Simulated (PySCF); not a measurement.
Gas-phase reaction: 2 AlF2OH + 2 AlF2 = 2 H + 2 AlOF + Al2F6

Computed with PySCF (xtb for GFN2) and rigid-rotor harmonic-oscillator thermochemistry at 1 bar. † marks an energy on the PBE0/def2-TZVP geometry and frequencies; other levels use their own. MP2 freezes the core. Open shells (unrestricted): AlF2 (multiplicity 2), H (multiplicity 2); the rest are closed-shell singlets. GFN2 has no spin-polarisation term. AlF2OH: computed as isolated molecules; such fragments, hydroxides, amides, oligomers or adducts are transient or little studied in the gas. MP2 isn't extrapolated to the basis-set limit.

```csv
level,"ΔH°(298 K), kJ"
GFN2-xTB,___
MP2/def2-SVP†,402
r2SCAN/def2-TZVP†,___
LDA/def2-TZVP†,516
ωB97X-V/def2-TZVP†,511
```

Task: Some entries are withheld; supply them.

Result: 
- GFN2-xTB, ΔH°(298 K), kJ: 482
- r2SCAN/def2-TZVP†, ΔH°(298 K), kJ: 506
